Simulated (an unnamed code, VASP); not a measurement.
## Si2Mo in two plane-wave programs

One calculation is typed for both programs; each brings its own data sets and cutoff. How far apart do they land? The cell comes out of the VASP series on this material, whose earlier steps may have relaxed, scaled or displaced it; both programs get it as it stands.

Program: the unnamed code. Level of theory: plane waves, with VASP 6.6.1 beside it; band structure at PBE with D3(BJ) and band structure at PBE with D3(BJ), spin-orbit coupling. Results are calculated unless marked as measured.

### Step 1. Starting point

It takes space group I4/mmm (No. 139, tetragonal). Conventional cell: a = 3.178 Å, b = 3.178 Å, c = 7.790 Å, α = 90.00°, β = 90.00°, γ = 90.00°. Nearest to Si lie 5 Si at 2.57 to 2.61 Å and 5 Mo at 2.59 to 2.61 Å. Nearest to Mo lie 10 Si at 2.59 to 2.61 Å. Farther neighbours are not listed.

### Step 2. VASP: band structure, PBE with D3(BJ)

Levels along a path test the potential and the projectors away from the mesh points.

Lines of VASP's logs that name or quote its potential files are left out.

Input file INCAR:

```
SYSTEM = Si2Mo
PREC = Accurate
ENCUT = 400
EDIFF = 1E-06
NELM = 100
ISMEAR = 0
SIGMA = 0.05
LREAL = .FALSE.
ALGO = Normal
GGA = PE
IVDW = 12
NBANDS = 24
LASPH = .TRUE.
LORBIT = 11
LWAVE = .FALSE.
LCHARG = .FALSE.
KPAR = 2
```

Input file POSCAR:

```
Si2Mo
1.0
   -1.5890689334      1.5890689334      3.8950969645
    1.5890689334     -1.5890689334      3.8950969645
    1.5890689334      1.5890689334     -3.8950969645
Si Mo
2 1
Direct
    0.3347889275      0.3347889275      0.0000000000
    0.6652110725      0.6652110725      0.0000000000
    0.0000000000      0.0000000000      0.0000000000
```

Input file KPOINTS:

```
Automatic mesh
0
Gamma
10 10 10
0 0 0
```

Input file KPOINTS_OPT:

```
Line mode
16
Line-mode
Reciprocal
  0.00000000   0.00000000   0.00000000 GAMMA
 -0.50000000   0.50000000   0.00000000 X

 -0.50000000   0.50000000   0.00000000 X
 -0.50000000   0.50000000  -0.08321832 Y

 -0.50000000   0.50000000  -0.08321832 Y
 -0.29160916   0.29160916  -0.29160916 S

 -0.29160916   0.29160916  -0.29160916 S
  0.00000000   0.00000000   0.00000000 GAMMA

  0.00000000   0.00000000   0.00000000 GAMMA
  0.50000000   0.50000000  -0.50000000 Z

  0.50000000   0.50000000  -0.50000000 Z
  0.29160916   0.70839084  -0.70839084 S1

  0.29160916   0.70839084  -0.70839084 S1
  0.00000000   0.50000000  -0.50000000 N

  0.00000000   0.50000000  -0.50000000 N
 -0.25000000   0.75000000  -0.25000000 P

 -0.25000000   0.75000000  -0.25000000 P
  0.08321832   0.91678168  -0.50000000 Y1

  0.08321832   0.91678168  -0.50000000 Y1
  0.50000000   0.50000000  -0.50000000 Z

 -0.50000000   0.50000000   0.00000000 X
 -0.25000000   0.75000000  -0.25000000 P
```

Potentials, in the order of the species: Si and Mo_sv (PBE family, release 64).

Command:

```console
> mpirun -np 2 vasp_std
```

Numbers of over 12 decimals in the logs are rounded to 6 here.

The log of the run:

```text
[banner, memory and clock lines left out]
running    2 mpi-ranks, on    1 nodes
 distrk:  each k-point on    1 cores,    2 groups
 distr:  one band on    1 cores,    1 groups

 POSCAR found type information on POSCAR SiMo
 POSCAR found :  2 types and       3 ions
 LDA part: xc-table for (Slater+PW92), standard interpolation
 POSCAR, INCAR and KPOINTS ok, starting setup
 FFT: planning ... GRIDC
 FFT: planning ... GRID_SOFT
 FFT: planning ... GRID
 WAVECAR not read
 entering main loop
       N       E                     dE             d eps       ncg     rms          rms(c)
DAV:   1     0.101064879726E+03    0.10106E+03   -0.92676E+03  4928   0.716E+02
DAV:   2    -0.217804364117E+02   -0.12285E+03   -0.11915E+03  6016   0.219E+02
DAV:   3    -0.240970284546E+02   -0.23166E+01   -0.23074E+01  5976   0.274E+01
DAV:   4    -0.241052485493E+02   -0.82201E-02   -0.82197E-02  5512   0.203E+00
DAV:   5    -0.241053015044E+02   -0.52955E-04   -0.52956E-04  6072   0.150E-01    0.226E+01
DAV:   6    -0.233765713944E+02    0.72873E+00   -0.39090E+00  5304   0.115E+01    0.519E+00
DAV:   7    -0.232578807618E+02    0.11869E+00   -0.59576E-01  5184   0.389E+00    0.471E+00
DAV:   8    -0.232243502948E+02    0.33530E-01   -0.73717E-02  5848   0.169E+00    0.430E-01
DAV:   9    -0.232236202704E+02    0.73002E-03   -0.16865E-03  5544   0.259E-01    0.249E-01
DAV:  10    -0.232235709123E+02    0.49358E-04   -0.28236E-04  5808   0.119E-01    0.465E-02
DAV:  11    -0.232235623600E+02    0.85522E-05   -0.73429E-05  5608   0.529E-02    0.329E-02
DAV:  12    -0.232235627632E+02   -0.40317E-06   -0.81217E-06  5920   0.176E-02
   1 F= -.24993380E+02 E0= -.24993154E+02  d E =-.452771E-03
 Start KPOINTS_OPT (optional k-point list driver)
k-point batch [1-102\176]
       N       E                     dE             ncg
DAV:   1     0.722565795538E+03   -0.53354E+05     4976
DAV:   2    -0.120409809746E+05   -0.12764E+05     6016
DAV:   3    -0.122683822967E+05   -0.22740E+03     6056
DAV:   4    -0.122691805070E+05   -0.79821E+00     5504
DAV:   5    -0.122691859807E+05   -0.54737E-02     6120
DAV:   6    -0.122691860466E+05   -0.65847E-04     5456
DAV:   7    -0.122691860476E+05   -0.96949E-06     4608
k-point batch [103-176\176]
       N       E                     dE             ncg
DAV:   1     0.147985280312E+05   -0.57337E+05     3600
DAV:   2     0.574595675772E+04   -0.90526E+04     4360
DAV:   3     0.558203365803E+04   -0.16392E+03     4496
DAV:   4     0.558147128440E+04   -0.56237E+00     4136
DAV:   5     0.558146756790E+04   -0.37165E-02     4536
DAV:   6     0.558146752537E+04   -0.42533E-04     4144
DAV:   7     0.558146752477E+04   -0.59933E-06     3392
```

Hardware: 2 MPI ranks of AMD EPYC 7R43 (Zen 3), shared host.

OUTCAR, selected parts (step 2):

```text
ion  position               nearest neighbor table
   1  0.335  0.335  0.000-   2 2.57   3 2.59   3 2.59   3 2.59   3 2.59   2 2.61   2 2.61   2 2.61
                             2 2.61   3 2.61
   2  0.665  0.665  0.000-   1 2.57   3 2.59   3 2.59   3 2.59   3 2.59   1 2.61   1 2.61   1 2.61
                             1 2.61   3 2.61
   3  0.000  0.000  0.000-   2 2.59   2 2.59   2 2.59   1 2.59   2 2.59   1 2.59   1 2.59   1 2.59
                             1 2.61   2 2.61

  LATTYP: Found a body centered tetragonal cell.
 ALAT       =     3.1781378668
 C/A-ratio  =     2.4511818730

 Subroutine GETGRP returns: Found 16 space group operations
 (whereof 16 operations were pure point group operations)

The static configuration has the point symmetry D_4h.

 Found    102 irreducible k-points:

   k-points           NKPTS =    102   k-points in BZ     NKDIM =    102   number of bands    NBANDS=     24

   dimension x,y,z NGX =    30 NGY =   30 NGZ =   30
   dimension x,y,z NGXF=    60 NGYF=   60 NGZF=   60

   ENCUT  =  400.0 eV  29.40 Ry    5.42 a.u.   7.33  7.33  7.33*2*pi/ulx,y,z

   NELECT =      22.0000    total number of electrons

 k-points in reciprocal lattice and weights: Automatic mesh
   0.00000000  0.00000000  0.00000000       0.001
   0.10000000  0.00000000 -0.00000000       0.008
   0.20000000  0.00000000 -0.00000000       0.008
   0.30000000 -0.00000000  0.00000000       0.008
   0.40000000  0.00000000 -0.00000000       0.008
   0.50000000  0.00000000  0.00000000       0.004
   0.10000000  0.10000000 -0.00000000       0.008
   0.20000000  0.10000000 -0.00000000       0.016
   0.30000000  0.10000000  0.00000000       0.016
[...]
-0.40000000 -0.40000000  0.40000000       0.002
   0.50000000  0.50000000  0.50000000       0.001

 average (electrostatic) potential at core
       1 -77.1175       2 -77.1175       3 -68.7548

 E-fermi :  12.5303

 k-point     1 :       0.0000    0.0000    0.0000
  band No.  band energies     occupation
    ...
      6       6.0776      2.00000
      7       9.2098      2.00000
      8       9.4530      2.00000
      9       9.9172      2.00000
     10       9.9172      2.00000
     11      12.9926      0.00000
     12      15.7044      0.00000
     13      15.8805      0.00000
     14      16.2022      0.00000
     15      16.2022      0.00000
    ...

 k-point     2 :       0.1000    0.0000   -0.0000
  band No.  band energies     occupation
    ...
      7       8.5718      2.00000
      8       9.4683      2.00000
      9      10.0395      2.00000
     10      10.2384      2.00000
     11      12.4688      1.91780
     12      15.2032      0.00000
     13      15.4731      0.00000
     14      16.1578      0.00000
     15      16.7144      0.00000
     16      17.2408      0.00000
    ...

 k-point     3 :       0.2000    0.0000   -0.0000
  band No.  band energies     occupation
    ...
      7       7.7128      2.00000
      8       9.3521      2.00000
      9      10.3677      2.00000
     10      10.4357      2.00000
     11      11.5987      2.00000
     12      14.3674      0.00000
     13      14.8984      0.00000
     14      16.9086      0.00000
     15      16.9688      0.00000
     16      17.7739      0.00000
    ...

 Edisp (eV)   -1.76982

  Total       0.00420     0.00420    -0.00747     0.00000    -0.00000     0.00000
  in kB       0.17099     0.17099    -0.30415     0.00000    -0.00000     0.00000
  external pressure =        0.01 kB  Pullay stress =        0.00 kB

  energy-cutoff  :      400.00
  volume of cell :       39.34
      direct lattice vectors                 reciprocal lattice vectors
    -1.589068933  1.589068933  3.895096964     0.000000000  0.314649660  0.128366509
     1.589068933 -1.589068933  3.895096964     0.314649660  0.000000000  0.128366509
     1.589068933  1.589068933 -3.895096964     0.314649660  0.314649660  0.000000000

 POSITION                                       TOTAL-FORCE (eV/Angst)
 -----------------------------------------------------------------------------------
      0.00000      0.00000      2.60807         0.000000      0.000000     -0.001779
      0.00000      0.00000      5.18212        -0.000000     -0.000000      0.001779
      0.00000      0.00000      0.00000         0.000000      0.000000      0.000000
 -----------------------------------------------------------------------------------
    total drift:                                0.000000      0.000000     -0.000000

  FREE ENERGIE OF THE ION-ELECTRON SYSTEM (eV)
  ---------------------------------------------------
  free  energy   TOTEN  =       -24.9933802898 eV

  energy  without entropy=      -24.9929275183  energy(sigma->0) =      -24.99315390

 total charge
# of ion       s       p       d       tot
------------------------------------------
    1        0.742   0.893   0.000   1.634
    2        0.742   0.893   0.000   1.634
    3        2.291   6.219   4.224  12.733
--------------------------------------------------
tot          3.774   8.004   4.224  16.002

[... 3 further parts left out ...]
```

Spin-orbit coupling is off here; it would split degenerate levels. Dispersion corrections of this kind ignore metallic screening and tend to overbind metals.

### Step 3. The unnamed code: band structure, PBE with D3(BJ)

The unnamed code runs on its default PAW (the set named soft_2) files.

The same cell, functional, mesh and smearing now go to the unnamed code, which takes its cutoff from its data sets.

Input file input.yaml:

```yaml
crystal:
  lattice:
    - [-1.5890689334, 1.5890689334, 3.8950969645]
    - [1.5890689334, -1.5890689334, 3.8950969645]
    - [1.5890689334, 1.5890689334, -3.8950969645]
  atoms:
    - { symbol: Si, position: [0.3347889275, 0.3347889275, 0.0] }
    - { symbol: Si, position: [0.6652110725, 0.6652110725, 0.0] }
    - { symbol: Mo, position: [0.0, 0.0, 0.0] }
hamiltonian:
  xc: pbe
  pseudopotentials: { kind: paw }
  dispersion: d3bj
kpoints:
  mp_grid: { grid: [10, 10, 10] }
  band_path:
    path:
      - [0.0, 0.0, 0.0]
      - [-0.2, 0.2, 0.0]
      - [-0.4, 0.4, 0.0]
      - [-0.5, 0.5, -0.0111]
      - [-0.5, 0.5, -0.04438]
      - [-0.5, 0.5, -0.07767]
      - [-0.44443, 0.44443, -0.13879]
      - [-0.36107, 0.36107, -0.22215]
      - [-0.29161, 0.29161, -0.29161]
      - [-0.17497, 0.17497, -0.17497]
      - [-0.05832, 0.05832, -0.05832]
      - [0.06667, 0.06667, -0.06667]
      - [0.26667, 0.26667, -0.26667]
      - [0.46667, 0.46667, -0.46667]
      - [0.44443, 0.55557, -0.55557]
      - [0.36107, 0.63893, -0.63893]
      - [0.29161, 0.70839, -0.70839]
      - [0.17497, 0.62503, -0.62503]
      - [0.05832, 0.54168, -0.54168]
      - [-0.03333, 0.53333, -0.46667]
      - [-0.13333, 0.63333, -0.36667]
      - [-0.23333, 0.73333, -0.26667]
      - [-0.16114, 0.79448, -0.31667]
      - [-0.02785, 0.86119, -0.41667]
      - [0.08322, 0.91678, -0.5]
      - [0.24993, 0.75007, -0.5]
      - [0.41664, 0.58336, -0.5]
      - [-0.46667, 0.53333, -0.03333]
      - [-0.36667, 0.63333, -0.13333]
      - [-0.25, 0.75, -0.25]
    npoints: 1
scf:
  occupations: { method: gaussian, width: 0.05 }
  n_extra_bands: 7
output:
  forces: true
  stress: true
  eigenvalues: true
```

Command:

```console
> dft run input.yaml --threads 2 --pin off --max-ram 4608MiB --backend cpu --events-out ev --progress --plain --runs-dir out
```

The log of the run:

```text
basis.fft_grid_basis auto: the FFT boxes are laid along the combinations [[1, 0, 1], [0, 1, 1], [0, 0, 1]] of the cell's own vectors, 3.178, 3.178 and 4.497 Å long. The dense box has 24×24×32 points. Along the cell's own vectors, as sized, it would have 32×32×32, 1.78 times as many. Of the 16 symmetry operations that the crystal satisfies within crystal.symmetry.tolerance (time reversal apart; of a slab, those that k [...]
scf.n_extra_bands = 7 over 11 filled bands (N_el = 22.0): the run solves 18 bands
Engine: dft, aarch64-unknown-linux-gnu
Pseudopotentials: kind: paw
Pseudopotential: Si, paw, valence charge 4, recommended cutoff 420 eV (normal), Si.paw
Pseudopotential: Mo, paw, valence charge 14, recommended cutoff 420 eV (normal), Mo.paw
Functional definition: PBE
  parameter kappa = 0.804
  parameter beta = 0.066725
  exchange = pbe_x(kappa = kappa, mu = beta*pi^2/3)
  correlation = pbe_c(beta = beta)
Crystal: 3 atoms, lattice volume = 39.343 Å³
Basis set: ecut = 420 eV, 769 PW (Γ), FFT grids on a1+a3, a2+a3, a3, exchange–correlation on 48×48×64 points (8 copies of the dense FFT grid, shifted against one another)
Bands: 18, of which v1, the nominal top of the filled ones, is band 11 counted from 1 (10 counted from 0)
Symmetry: 16 space group operations
Space group: I4/mmm (ITA 139), of the structure as read, at distance tolerance 3.4e-5 Å
k-points: 102 of 1000
Non-local potential: Si, projectors of the file, l = 0: 2, l = 1: 2, l = 2: 2
Non-local potential: Mo, projectors of the file, l = 0: 3, l = 1: 2, l = 2: 2, l = 3: 1
PAW form: soft (Blöchl's): semilocal exchange-correlation on the pseudo side does not see the compensation charge
PAW one-centre angular grid: Si, 110 points (default); XC on 64 Gauss nodes
PAW one-centre angular grid: Mo, 590 points (default); XC on 64 Gauss nodes
Initial density: superposition of atomic densities (neutral atoms: chi_scale 0, normalization atom), corrected by the library's trained network
Initial wavefunctions: pseudopotential atomic-orbital guess
Functional: x = pbe(κ = 0.804, μ = 0.219515), c = pbe(β = 0.066725)
SCF iter   1: F=—  HF=-6230.863606 eV  |F-HF|=—  |Δ(HF+E_count)|=         —  Δρ=4.30e-3  dr2=6.53e-3  ethr=1.77e-3  ⟨swp⟩=5.4  Hψ=10237  notcnv=0
preconditioner: auto → none  [insulator: Δε(μ)=0.080 eV  Ē_g=9.607 eV  σ=0.050 eV  W_gap=0.66  n_scr=10 (ndim 8)  ℏωp=22.2 eV  f_vac=0.000  D(μ)=0.37/eV (n_scr^D=0)  ε∞_Penn≈6.3]
SCF iter   2: F=—  HF=-6230.862163 eV  |F-HF|=—  |Δ(HF+E_count)|=   1.44e-3  Δρ=1.77e-3  dr2=5.48e-4  ethr=2.97e-5  ⟨swp⟩=1.7  Hψ=3293  notcnv=0  defer=52
SCF iter   3: F=—  HF=-6230.862244 eV  |F-HF|=—  |Δ(HF+E_count)|=   8.08e-5  Δρ=6.25e-4  dr2=5.42e-5  ethr=2.49e-6  ⟨swp⟩=1.6  Hψ=1920  notcnv=0  defer=52
SCF iter   4: F=—  HF=-6230.862255 eV  |F-HF|=—  |Δ(HF+E_count)|=   1.16e-5  Δρ=8.75e-5  dr2=7.57e-7  ethr=2.46e-7  ⟨swp⟩=2.1  Hψ=2262  notcnv=0  defer=52
iter 5 did not close the SCF: its close was put off for the readings that it lacked (scf_convergence_deferred on its scf_iter line)
SCF iter   5: F=-6230.862256 eV  HF=-6230.862256 eV  |F-HF|=5.44e-9  |Δ(HF+E_count)|=   7.25e-7  Δρ=6.95e-6  dr2=5.01e-9  ethr=3.44e-9  ⟨swp⟩=2.0  Hψ=2727  notcnv=0  defer=52
SCF iter   6: F=-6230.862256 eV  HF=-6230.862256 eV  |F-HF|=6.46e-11  |Δ(HF+E_count)|=   5.90e-9  Δρ=9.52e-7  dr2=6.85e-11  ethr=2.28e-11  ⟨swp⟩=5.2  Hψ=7187  notcnv=0
SCF 1 converged in 6 iterations: F = -6230.862256 eV  dr2 = 6.85e-11
  greatest PAW one-centre occupation: 0.998 electrons in one spin orbital (limit 2), on the Mo atom at site 2 (counted from 0), in its partial waves of l = 0
NSCF: frozen V_eff on 30 k-points
SCF converged after 6 iterations
Free energy (F): -6230.862256 eV
Harris-Foulkes:  -6230.862256 eV  (|F-HF|=6.46e-11)
Internal energy: -6230.861803 eV  (E = F + TS)
E sigma→0 (E₀):  -6230.862030 eV
Entropy (-TS):   -0.000452 eV (-0.151 meV/atom)
Fermi energy:    16.328548 eV
--- Per-component energies (eV) ---
  E_band       = -38.128564
  E_kinetic    = 533.561316
  E_local      = -1133.972838  (includes V_loc(G=0)·N_el)
  E_nonlocal   = 193.065664
  E_hartree    = 424.192213
  E_xc         = -299.337965
  E_vxc        = -329.972237  (∫ρ·V_xc dr)
  E_paw        = -4227.001531  (= ΣΔE_a)
  E_vpaw       = -149.194925  (= ΣTr[D̂ρ^β])
  E_aug_tail   = 0.000026  (compensation charges beyond the density's cutoff)
  E_ewald      = -1719.598425
  E_disp       = -1.770264  (pairwise vdW)
  E_smearing   = -0.000452  (= −TS)
  E_closure    = 0.000000  (closes the sum)
  Σ components = -6230.862256   (vs F -6230.862256, Δ=0.00e0)
--- Forces (eV/Å), atoms counted from 1 ---
  atom   1  Si     0.00000000     0.00000000     0.00288403
  atom   2  Si    -0.00000000    -0.00000000    -0.00288403
  atom   3  Mo     0.00000000     0.00000000    -0.00000000
  max |Σ_I F_I| component: 1.39e-17 eV/Å
--- Stress (GPa, compression-positive) ---
        0.280604       0.000000       0.000000
        0.000000       0.280604       0.000000
       -0.000000      -0.000000       0.275313
  P = ⅓ Tr σ = 0.2788 GPa (2.788 kbar)
--- Band table (eV; the first three rows and the last of 102) ---
  k-point 0: bands = [... 7 lower, 13.2522, 13.7172, 13.7172, 16.7899, 19.5052, 19.6827, 20.0024, 20.0024, ... 3 higher]
  k-point 1: bands = [... 7 lower, 12.9805, 13.3475, 14.6502, 15.7067, 18.9608, 19.8086, 20.0152, 20.1451, ... 3 higher]
  k-point 2: bands = [... 7 lower, 11.6598, 13.6567, 14.0004, 15.0230, 18.9433, 19.8819, 20.2067, 20.2884, ... 3 higher]
  k-point 101: bands = [... 7 lower, 14.1379, 15.8045, 15.8045, 15.9206, 15.9206, 16.9304, 21.2080, 21.7968, ... 3 higher]
```

The job ended after 3.9 s (2 threads of Arm Neoverse N1, shared host; peak memory 0.35 GiB; 7.5 s of CPU time).

Reading the cycles: dr2 is the Hartree energy of the density residual (eV), the measure of convergence; HF is the Harris–Foulkes estimate of the energy, which meets the free energy F at convergence.

### Step 4. Comparison

Known differences besides the PAW data sets themselves: the cutoff is 420 eV in the unnamed code and 400 eV in VASP. Total energies have different zeros and are not compared.

Both answers:

| quantity | unnamed code | VASP | difference |
| --- | --- | --- | --- |
| pressure (GPa) | 0.28 | 0.00 | +0.28 |

At this near-relaxed geometry the largest component of a force difference is 5 meV/Å. Levels from 3 eV below to 2 eV above the Fermi level differ by 2 meV r.m.s. and 5 meV at most; each VASP level is matched to the nearest of the unnamed code, which flatters the figure a little.

### Step 5. Looking for the cause

An all-electron run, which needs no data sets, serves as referee.

| run | r.m.s. difference of levels near the Fermi level (meV) |
| --- | --- |
| as above | 2.0 |
| unnamed code's all-electron LAPW method | 1.7 |

The further unnamed-code run took 41 s on 2 threads of Arm Neoverse N1, shared host.

(Continued in part 2 of 2.)

[Lines on the potential files, build, host, timing and source positions are cut from VASP's logs without a mark.]

[Logs are printed without paths, hosts, clocks, repeated set-up lines and the standing remarks that a program may print on its own settings, such as how far it seeks lower states.]

[Hosts, paths, dates, database ids (printed as entryN), source tags and the programs' standing remarks are cut or masked in the printed files.]
